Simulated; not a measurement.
Output of an unnamed-code run (abridged):

```
WARN output.stress: scf.convergence.dr2_threshold = 1e-7 eV (the SCF's general default) is looser than the 8e-10 eV advised for a printed stress (1e-10 eV for …
WARN output.stress: scf.exx.energy_threshold = 1e-6 eV is looser than the 8e-8 eV advised for a stress under a hybrid functional (1e-8 eV for each atom of the …
WARN dft: RAYON_NUM_THREADS=1 ignored (pool sized by the plan → 1); use --threads N
Pseudopotentials: kind: paw
Pseudopotential: Cs, paw, valence charge 9
Pseudopotential: P, paw, valence charge 5
Pseudopotential: F, paw, valence charge 7
davidson cushion auto → on  (no smearing: the cushion is to keep the highest requested band from converging to the state above it …
Crystal: 8 atoms, lattice volume = 131.379 Å³
Basis set: ecut = 420 eV, 2567 PW (Γ), exchange–correlation on 80×80×80 points (8 copies of the dense FFT grid, shifted against one another)
Bands: 36, of which v1, the nominal top of the filled ones, is band 28 counted from 1 (27 counted from 0)
Symmetry: 1 space group operations
Space group: P1 (ITA 1), of the structure as read, at distance tolerance 5.1e-5 Å
k-points: 14 of 27 (time reversal used)
PAW frozen core: Cs, regenerated for the run's functional, and the local potential with it
PAW frozen core: P, regenerated for the run's functional, and the local potential with it
PAW frozen core: F, regenerated for the run's functional, and the local potential with it
Initial density: superposition of atomic densities (neutral atoms: chi_scale 0, normalization atom), corrected by the library's trained network
Initial wavefunctions: pseudopotential atomic-orbital guess
Eigensolver: davidson
Functional: x = pbe(κ = 0.804, μ = 0.2195149727645171), c = pbe(β = 0.06672455060314922), warm-up for x = pbe(κ = 0.804, μ = 0.2195149727645171) + 0.25 (exact − pbe) at short range (hse, ω = 0.20786987370883472 Å⁻¹), c = pbe(β = [...]
   [... inner SCF lines left out ...]
SCF 1 stopped early in 2 iterations: F = -11281.424986 eV  dr2 = 4.73e-4
Functional: x = pbe(κ = 0.804, μ = 0.2195149727645171) + 0.25 (exact − pbe) at short range (hse, ω = 0.20786987370883472 Å⁻¹), c = pbe(β = 0.06672455060314922); HSE06 as pw.x's `hse` composes it (authors' and Libxc's form: `xc: wpbeh`)
Exchange kernel: α = 0.2500, screened, ω = 0.2079 Å⁻¹, Wigner–Seitz truncation, v(0) = 1034.7924 eV·Å³, q-mesh 3×3×3, nearest image of the exchange supercell L = 16.87 Å, pair-density grid 24×24×24, without the augmentation charges, whose exchange [...]
SCF 2 stopped early in 7 iterations: F = -11286.101083 eV  dr2 = 1.55e-6
hybrid outer 1: dexx = +1.766e-2 eV, tail = 3.04e-5 eV
Exchange kernel: α = 0.2500, screened, ω = 0.2079 Å⁻¹, Wigner–Seitz truncation, v(0) = 1034.7924 eV·Å³, q-mesh 3×3×3, nearest image of the exchange supercell L = 16.87 Å, pair-density grid 24×24×24, without the augmentation charges, whose exchange [...]
SCF 3 converged in 5 iterations: F = -11286.101573 eV  dr2 = 1.99e-9
hybrid outer 2: dexx = +6.874e-7 eV, tail = 1.87e-8 eV, Δε = 8.97e-4 eV (about 2.23e-5 eV left of the loop's levels), ΔF = 1.09e-2 eV/Å (tail 1.27e-3)
hybrid SCF converged: 2 outer / 12 inner (+2 warm-up), last move |dexx| = 6.87e-7 eV, tail = 1.87e-8 eV
Stability not checked (fock_operator)
Free energy (F): -11286.101574 eV
Frozen-core exchange: fock
Harris-Foulkes:  -11286.101574 eV  (|F-HF|=1.07e-9)
Internal energy: -11286.101574 eV  (E = F + TS)
E sigma→0 (E₀):  -11286.101574 eV
Fermi energy:    -1.258055 eV
--- Per-component energies (eV) ---
  E_band       = -512.495203
  E_kinetic    = 1482.931375
  E_local      = -5111.881885  (includes V_loc(G=0)·N_el)
  E_nonlocal   = 489.801431
  E_hartree    = 1993.270850
  E_xc         = -576.121947
  E_vxc        = -642.262200  (∫ρ·V_xc dr)
  E_exx        = -185.809590  (= α·E_x^exact, valence–valence)
  E_paw        = -6803.426521  (= ΣΔE_a)
  E_vpaw       = -346.019551  (= ΣTr[D̂ρ^β])
  E_aug_tail   = 0.012389  (compensation charges beyond the density's cutoff)
  E_ewald      = -2574.463041
  E_core_change = -0.414640  (= ΣΔE_core)
  E_smearing   = -0.000000  (= −TS)
  E_closure    = 0.000006  (closes the sum)
  Σ components = -11286.101574   (vs F -11286.101574, Δ=0.00e0)
--- Forces (eV/Å), atoms counted from 1 ---
  atom   1  Cs     0.05103936     0.01779767    -0.01653415
  atom   2  P      0.38777452    -7.30073663     2.96682792
  atom   3  F     -0.00524947     0.80304843    -1.25404279
  atom   4  F      0.12986438     4.62275206    -2.16385937
  atom   5  F      1.13238848     0.59771539    -0.64773085
  atom   6  F     -1.44292049     0.06780629     0.76088152
  atom   7  F     -0.28699391     0.07388942    -1.51322606
  atom   8  F      0.03404120     1.11778302     1.86760789
  max |Σ_I F_I| component: 7.59e-5 eV/Å
--- Stress (GPa, compression-positive) ---
        5.224458       1.759265       2.374208
        1.759263       5.811350      -4.528267
        2.374211      -4.528259      -2.809427
  P = ⅓ Tr σ = 2.7421 GPa (27.421 kbar)
  The stress holds the Pulay correction. Without it, at fixed plane waves, as pw.x and ABINIT print it: P = 2.4895 GPa
--- Band table (eV; the first three rows and the last of 14) ---
  k-point 0: bands = ["-27.7100", "-25.4934", "-24.8228", "-24.1864", "-23.1810", "-22.8832", "-18.5637", "-10.2758", "-7.4550", "-7.1819", "-7.0082", "-5.6354", "-5.2038", "-4.9834", "-4.9530", "-4.7570", "-4.4947", "-4.0955", "-3.9508", "-2.9523", [...]
  k-point 1: bands = ["-27.7007", "-25.4983", "-24.8299", "-24.1877", "-23.1832", "-22.8880", "-18.5669", "-10.2035", "-7.3908", "-7.2363", "-6.9808", "-5.6543", "-5.3578", "-5.2606", "-4.7563", "-4.5065", "-4.1302", "-3.9055", "-3.7601", "-3.1014", [...]
  k-point 2: bands = ["-27.7023", "-25.4851", "-24.8198", "-24.2272", "-23.1839", "-22.8694", "-18.5636", "-10.2028", "-7.3941", "-7.1419", "-7.0949", "-5.7368", "-5.3840", "-5.2484", "-4.6720", "-4.4107", "-4.2303", "-4.0450", "-3.6052", "-3.0703", [...]
  k-point 13: bands = ["-27.6939", "-25.4904", "-24.8474", "-24.2177", "-23.1773", "-22.8614", "-18.5669", "-10.0928", "-7.4051", "-7.2904", "-7.1022", "-5.7169", "-5.3838", "-5.2288", "-4.7847", "-4.4374", "-4.1784", "-4.0029", "-3.5981", [...]
```

The structure:

```
CELL_PARAMETERS angstrom
      2.81114     1.62301     4.79921
     -2.81114     1.62301     4.79921
      0.00000    -3.24602     4.79921
ATOMIC_POSITIONS crystal
  Cs 0.49523 0.50818 0.49300
  P  0.00706 0.00963 0.97965
  F  0.93326 0.92743 0.33925
  F  0.06126 0.07338 0.67836
  F  0.32884 0.93133 0.93882
  F  0.67669 0.05771 0.06417
  F  0.94826 0.33421 0.94082
  F  0.04939 0.65812 0.06594
```

Question: Write an input that gives this output.

Answer: Other spellings and defaults could give the same log, and not every line can be read from it. The input that was run (DFT, HSE06, plane waves, default PAW files made with PBE):

Input for the unnamed code:
```yaml
crystal:
  lattice:
    - [2.811140, 1.623012, 4.799213]
    - [-2.811140, 1.623012, 4.799213]
    - [0.000000, -3.246025, 4.799213]
  atoms:
    - { symbol: Cs, position: [0.495233, 0.508178, 0.493001] }
    - { symbol: P, position: [0.007063, 0.009633, -0.020352] }
    - { symbol: F, position: [0.933261, 0.927428, 0.339250] }
    - { symbol: F, position: [0.061257, 0.073379, 0.678363] }
    - { symbol: F, position: [0.328843, 0.931334, 0.938816] }
    - { symbol: F, position: [0.676687, 0.057714, 0.064167] }
    - { symbol: F, position: [0.948263, 0.334212, 0.940818] }
    - { symbol: F, position: [0.049394, 0.658123, 0.065937] }
basis:
  ecutwfc: 420.0
kpoints:
  mp_grid: { grid: [3, 3, 3] }
hamiltonian:
  xc: hse06
  pseudopotentials: { kind: paw }
scf:
  occupations: { method: fixed }
output:
  forces: true
  eigenvalues: true
  stress: true
```

The starting cell comes from a database of computed structures (which also holds hypothetical and non-ambient phases and stackings), without a prior relaxation at this level. Its atoms were displaced at random from the sites of space group no. 166. Forces in this geometry exceed 1 eV/Å. The unnamed code's pressure includes its estimate of the finite-basis (Pulay) stress.

The unnamed code is a first-principles code.
